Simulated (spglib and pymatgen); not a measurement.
## Sb$_{2}$O$_{5}$: one structure

Input:

```cif
data_O10Sb4
_chemical_formula_sum 'Sb4 O10'
_space_group_name_H-M_alt 'P 1'
_space_group_IT_number 1
_cell_length_a 5.40316
_cell_length_b 5.40316
_cell_length_c 9.68070
_cell_angle_alpha 90.000
_cell_angle_beta 90.000
_cell_angle_gamma 137.342
loop_
_space_group_symop_operation_xyz
  'x, y, z'
loop_
_atom_site_label
_atom_site_type_symbol
_atom_site_fract_x
_atom_site_fract_y
_atom_site_fract_z
_atom_site_occupancy
Sb1 Sb 0.63497 0.36503 0.56462 1
Sb2 Sb 0.36503 0.63497 0.43538 1
Sb3 Sb 0.36503 0.63497 0.06462 1
Sb4 Sb 0.63497 0.36503 0.93538 1
O1 O 0.70717 0.29283 0.75000 1
O2 O 0.29283 0.70717 0.25000 1
O3 O 0.44963 0.55037 0.61930 1
O4 O 0.55037 0.44963 0.38070 1
O5 O 0.55037 0.44963 0.11930 1
O6 O 0.44963 0.55037 0.88070 1
O7 O 0.18358 0.81642 0.53662 1
O8 O 0.81642 0.18358 0.46338 1
O9 O 0.81642 0.18358 0.03662 1
O10 O 0.18358 0.81642 0.96338 1
```

Task: Reduce this cell to its standard setting and name the space group.

Result: Orthorhombic, point group mmm, Pearson symbol oS28; the primitive cell holds 14 atoms. Sites, in one of the equivalent choices of origin:

Space group Cmcm (No. 63); a = 3.9305 Å, b = 10.0662 Å, c = 9.6807 Å, α = 90.00°, β = 90.00°, γ = 90.00°

```
atom  site  symmetry       x       y       z
----  ----  --------  ------  ------  ------
Sb      8f       m..  0.0000  0.3650  0.0646
O       4c       m2m  0.0000  0.2928  0.2500
O       8f       m..  0.0000  0.5504  0.1193
O       8f       m..  0.0000  0.1836  0.5366
```

Structure: Materials Project mp-1043381, relaxed with DFT. Analysis: spglib and pymatgen, 0.01 Å.
